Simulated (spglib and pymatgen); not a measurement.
```
Ta3Os
1.0
    0.00000     3.22282     3.22282
    3.22282     0.00000     3.22282
    3.22282     3.22282     0.00000
Ta Os
3 1
Direct
  0.25000   0.25000   0.25000
  0.75000   0.75000   0.75000
  0.50000   0.50000   0.50000
  0.00000   0.00000   0.00000
```

Compute the reciprocal basis b1, b2, b3 (a_i·b_j = 2π δ_ij).

rows in 1/Å:
```
-0.9748   0.9748   0.9748
 0.9748  -0.9748   0.9748
 0.9748   0.9748  -0.9748
```

Zone volume 3.705 Å⁻³.

How many irreducible k-points remain of a Γ-centred 6×6×6 mesh, with time reversal?

16 of 216.

Structure: Materials Project mp-1187197, relaxed with DFT. Worked out with spglib and pymatgen to 0.01 Å.
